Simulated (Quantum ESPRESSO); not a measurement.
Quantum ESPRESSO run on BaZrO₃ (Pm-3m, 5 atoms in the cell): self-consistent single point.

Level of theory: PBEsol, PSlibrary PAW (PBE) pseudopotentials (plane waves; Quantum ESPRESSO).

```xyz
5
Lattice="4.1900 0.0000 0.0000 0.0000 4.1900 0.0000 0.0000 0.0000 4.1900" Properties=species:S:1:pos:R:3 pbc="T T T"
Ba     0.0000     0.0000     0.0000
Zr     2.0950     2.0950     2.0950
O      2.0950     0.0000     2.0950
O      0.0000     2.0950     2.0950
O      2.0950     2.0950     0.0000
```

Reference input (self-consistent single point, DFT, PBE, plane waves, PSlibrary PAW (PBE) pseudopotentials): ecutwfc = 55 Ry; ecutrho = 330 Ry; occupations = smearing; smearing = fermi-dirac; degauss = 0.00147 Ry; K_POINTS = automatic 8 8 8 0 0 0; conv_thr = 1e-10 Ry. This run's input differs from it in these lines:

```diff
@@ -18,2 +18,3 @@
    degauss = 0.00147,
+   input_dft = 'pbesol',
 /
```

The program printed (abridged):

```
     Self-consistent Calculation

     iteration #  1     ecut=    55.00 Ry     beta= 0.70

     total energy              =    -856.53777868 Ry
     estimated scf accuracy    <       1.40965196 Ry

     iteration #  2     ecut=    55.00 Ry     beta= 0.70

     total energy              =    -856.47277559 Ry
     estimated scf accuracy    <       4.15141111 Ry

     iteration #  3     ecut=    55.00 Ry     beta= 0.70

     total energy              =    -857.30170781 Ry
     estimated scf accuracy    <       0.03743865 Ry

   [... 12 blocks of this kind left out ...]

     iteration # 16     ecut=    55.00 Ry     beta= 0.70

     total energy              =    -857.31233336 Ry
     estimated scf accuracy    <          1.8E-10 Ry

     iteration # 17     ecut=    55.00 Ry     beta= 0.70
     End of self-consistent calculation

     the Fermi energy is    10.4389 ev

!    total energy              =    -857.31233336 Ry
     estimated scf accuracy    <          4.5E-12 Ry
     smearing contrib. (-TS)   =      -0.00000000 Ry
     internal energy E=F+TS    =    -857.31233336 Ry

     convergence has been achieved in  17 iterations

     Forces acting on atoms (cartesian axes, Ry/au):

     atom    1 type  1   force =     0.00000000    0.00000000    0.00000000
   [... zero for the other atoms too ...]

     Total force =     0.000000     Total SCF correction =     0.000000

          total   stress  (Ry/bohr**3)                   (kbar)     P=       -6.27
  -0.00004265   0.00000000   0.00000000           -6.27        0.00        0.00
   0.00000000  -0.00004265   0.00000000            0.00       -6.27        0.00
   0.00000000   0.00000000  -0.00004265            0.00        0.00       -6.27

   JOB DONE.
```

The run converged in 17 iterations. Against the reference run the pressure goes from 4.58 to -0.63 GPa and the gap on the mesh goes from 3.208 to 3.125 eV.

The starting cell has typed, rounded lattice constants, without a prior relaxation at this level.

Cost on one core of a shared machine: roughly 2 min.
